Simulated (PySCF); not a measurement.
Gas-phase reaction: Ga₂H₆ + N₂ + 6 H → 2 GaH₃.NH₃

Energies from PySCF, thermal terms from the rigid-rotor harmonic-oscillator model, ideal gas at 1 bar. † marks an energy on the PBE0/def2-TZVP geometry and frequencies. MP2 freezes the core. Open shells (unrestricted): H (multiplicity 2); the rest are closed-shell singlets. Ga: all electrons, no relativistic terms. Adducts (GaH₃.NH₃) have no counterpoise correction, and HF, PBE, BLYP, B3LYP and PBE0 lack dispersion. Ga₂H₆, GaH₃.NH₃: computed as isolated molecules; such fragments, hydroxides, amides, oligomers or adducts are transient or little studied in the gas. MP2 isn't extrapolated to the basis-set limit.

MP2/def2-SVP† gives ΔH°(298 K) = -1328 kJ.

**Question.** What do PBE0/def2-QZVP†, r2SCAN/def2-TZVP†, ωB97X-V/def2-TZVP† give?

**Answer.** PBE0/def2-QZVP†: -1445 kJ; r2SCAN/def2-TZVP†: -1451 kJ; ωB97X-V/def2-TZVP†: -1451 kJ. For scale, ΔH°(298 K) is -1328 kJ at this level, -1458 kJ at ωB97M-V/def2-TZVP†, and runs from -1624 to -1105 kJ over the 19 levels computed.
